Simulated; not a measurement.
Unnamed-code run on Li2Se (Fm-3m, 3 atoms in the cell): self-consistent single point.

Method of the run: PBE with spin-orbit coupling (plane waves, PAW; the unnamed code).

```
Li2Se
1.0
    0.00000     2.97605     2.97605
    2.97605     0.00000     2.97605
    2.97605     2.97605     0.00000
Li Se
2 1
Direct
  0.75000   0.75000   0.75000
  0.25000   0.25000   0.25000
  0.00000   0.00000   0.00000
```

Reference input (self-consistent single point, DFT, PBE, plane waves, default PAW files): kpoints.mp_grid.grid = 7 7 7; hamiltonian.xc = pbe; hamiltonian.pseudopotentials = {kind: paw} (the program's default PAW files); scf.occupations.method = fermi_dirac; scf.occupations.width = 0.01 eV. This run's input differs from it in these lines:

Input for the unnamed code:
```diff
@@ -15,2 +15,5 @@
   pseudopotentials: { kind: paw }
+magnetization:
+  noncollinear: true
+  spin_orbit: true
 scf:
```

The program printed (abridged):

```
SCF iter   1: F=—  HF=-5882.477776 eV  |F-HF|=—  |Δ(HF+E_count)|=         —  Δρ=3.03e-2  dr2=3.08e-1  dr2_m=0.00e0 (ungated)  ethr=3.10e-3  |M|=0.00e0 ∫|m|=0.00e0 μB  |m|>n=0.0e0 m-floor=0.0e0 τ_xc=0.0e0  β_m=0.30  ⟨swp⟩=8.3  Hψ=2002  notcnv=0
all-band conjugate gradients solve this SCF's bands
preconditioner: auto → none
   [... lines left out ...]
SCF iter   6: F=—  HF=-5882.423173 eV  |F-HF|=—  |Δ(HF+E_count)|=   3.36e-6  Δρ=1.62e-5  dr2=2.70e-7  dr2_m=0.00e0 (ungated)  ethr=2.37e-8  |M|=0.00e0 ∫|m|=0.00e0 μB  |m|>n=0.0e0 m-floor=0.0e0 τ_xc=0.0e0  β_m=0.66  ⟨swp⟩=2.9  Hψ=454  notcnv=0  defer=60
SCF iter   7: F=-5882.423173 eV  HF=-5882.423173 eV  |F-HF|=1.13e-8  |Δ(HF+E_count)|=   1.27e-7  Δρ=3.55e-6  dr2=6.34e-9  dr2_m=0.00e0 (ungated)  ethr=4.55e-10  |M|=0.00e0 ∫|m|=0.00e0 μB  |m|>n=0.0e0 m-floor=0.0e0 τ_xc=0.0e0  ⟨swp⟩=8.6  Hψ=1327  notcnv=0
SCF 1 converged in 7 iterations: F = -5882.423173 eV  dr2 = 6.34e-9
Magnetization: |M| = 0.0000 μB,  M = (+0.0000, +0.0000, +0.0000) μB
Absolute magnetization: 0.0000 μB (∫|m|)
  site 0: m = (+0.0000, +0.0000, +0.0000) μB, |m| = 0.0000 μB  (R = 1.06 Å)
  site 1: m = (+0.0000, +0.0000, +0.0000) μB, |m| = 0.0000 μB  (R = 1.06 Å)
  site 2: m = (+0.0000, +0.0000, +0.0000) μB, |m| = 0.0000 μB  (R = 1.06 Å)
Free energy (F): -5882.423173 eV
Internal energy: -5882.423173 eV  (E = F + TS)
E sigma→0 (E₀):  -5882.423173 eV
Fermi energy:    5.229166 eV
--- Forces (eV/Å), atoms counted from 1 ---
  atom   1  Li    -0.00000000     0.00000000    -0.00000000
   [... zero for the other atoms too ...]
--- Stress (GPa, compression-positive) ---
        0.971398      -0.000000      -0.000000
        0.000000       0.971398       0.000000
       -0.000000      -0.000000       0.971398
  P = ⅓ Tr σ = 0.9714 GPa (9.714 kbar)
  The stress holds the Pulay correction. Without it, at fixed plane waves, as pw.x and ABINIT print it: P = 0.9677 GPa
```

The run converged in 7 iterations. Against the reference run the pressure stays at 0.97 GPa and the gap on the mesh goes from 3.097 to 2.969 eV.

The starting cell comes from a database of computed structures (which also holds hypothetical and non-ambient phases and stackings), without a prior relaxation at this level. The unnamed code's pressure includes its estimate of the finite-basis (Pulay) stress.
